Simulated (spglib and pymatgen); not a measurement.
**Cr₃Ge: one structure**

```cif
data_Cr6Ge2
_chemical_formula_sum 'Cr6 Ge2'
_space_group_name_H-M_alt 'Pm-3n'
_space_group_IT_number 223
_space_group_name_Hall '-P 4n 2 3'
_cell_length_a 4.54939
_cell_length_b 4.54939
_cell_length_c 4.54939
_cell_angle_alpha 90.000
_cell_angle_beta 90.000
_cell_angle_gamma 90.000
loop_
_atom_site_label
_atom_site_type_symbol
_atom_site_symmetry_multiplicity
_atom_site_Wyckoff_symbol
_atom_site_fract_x
_atom_site_fract_y
_atom_site_fract_z
_atom_site_occupancy
Cr1 Cr 6 c 0.00000 0.50000 0.25000 1
Ge1 Ge 2 a 0.00000 0.00000 0.00000 1
```

### Question
Which lines does a powder of this crystal give with Cu Kα radiation (λ = 1.54184 Å)?

### Answer
Simulated powder pattern, Cu Kα, λ = 1.54184 Å (kinematic, ideal powder, no thermal factors, no anomalous dispersion; the 30 strongest lines at most, above 1 %, up to 2θ = 90°):

```
2θ (°)  I/Imax (%)    hkl
------  ----------  -----
27.73          6.4  (110)
39.62           48  (200)
44.53           91  (210)
49.05          100  (211)
57.28          1.2  (220)
64.81          1.7  (310)
71.89          3.2  (222)
75.32           16  (320)
78.70           45  (321)
85.35           14  (400)
```

Structure: Materials Project mp-20685, relaxed with DFT. Analysis: spglib and pymatgen, 0.01 Å.
